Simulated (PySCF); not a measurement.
Gas-phase reaction: vinylsilane ⇌ SiH₃ + C₂H₃ (vinyl)

Energies from PySCF (xtb for GFN2), thermal terms from the rigid-rotor harmonic-oscillator model, ideal gas at 1 bar. † marks an energy on the PBE0/def2-TZVP geometry and frequencies; other levels use their own. Open shells (unrestricted): SiH₃ (multiplicity 2), C₂H₃ (vinyl) (multiplicity 2); the rest are closed-shell singlets. GFN2 has no spin-polarisation term. B3LYP is the form with VWN-RPA correlation. The harmonic model lacks anharmonicity and excited electronic states, which grow with temperature; levels with a mode under 35 cm⁻¹ are left out. Internal rotation in vinylsilane is treated as a harmonic vibration of one conformer, which makes the entropy rough.

ΔH° and ΔS° at 298 K: B3LYP/def2-TZVP† 373 kJ, 164 J/K; GFN2-xTB 424 kJ, 160 J/K; M06-2X/def2-TZVP† 391 kJ, 164 J/K; PBE/def2-SVP 382 kJ, 164 J/K; PBE/def2-TZVP† 378 kJ, 164 J/K; PBE0/def2-TZVP 381 kJ, 164 J/K.

Task: With the heat capacities included, give log10 K (1 bar) at 500, 1000, 1600, 1800, 2000 K from B3LYP/def2-TZVP†, GFN2-xTB, M06-2X/def2-TZVP†, PBE/def2-SVP, PBE/def2-TZVP†, PBE0/def2-TZVP.

Result: 
```json
[
 {"T (K)": "500", "B3LYP/def2-TZVP†": "-30.4", "GFN2-xTB": "-35.9", "M06-2X/def2-TZVP†": "-32.3", "PBE/def2-SVP": "-31.3", "PBE/def2-TZVP†": "-30.9", "PBE0/def2-TZVP": "-31.2"},
 {"T (K)": "1000", "B3LYP/def2-TZVP†": "-10.9", "GFN2-xTB": "-13.8", "M06-2X/def2-TZVP†": "-11.9", "PBE/def2-SVP": "-11.4", "PBE/def2-TZVP†": "-11.2", "PBE0/def2-TZVP": "-11.3"},
 {"T (K)": "1600", "B3LYP/def2-TZVP†": "-3.8", "GFN2-xTB": "-5.7", "M06-2X/def2-TZVP†": "-4.4", "PBE/def2-SVP": "-4.1", "PBE/def2-TZVP†": "-3.9", "PBE0/def2-TZVP": "-4.0"},
 {"T (K)": "1800", "B3LYP/def2-TZVP†": "-2.5", "GFN2-xTB": "-4.2", "M06-2X/def2-TZVP†": "-3.0", "PBE/def2-SVP": "-2.7", "PBE/def2-TZVP†": "-2.6", "PBE0/def2-TZVP": "-2.7"},
 {"T (K)": "2000", "B3LYP/def2-TZVP†": "-1.4", "GFN2-xTB": "-3.0", "M06-2X/def2-TZVP†": "-1.9", "PBE/def2-SVP": "-1.7", "PBE/def2-TZVP†": "-1.6", "PBE0/def2-TZVP": "-1.6"}
]
```
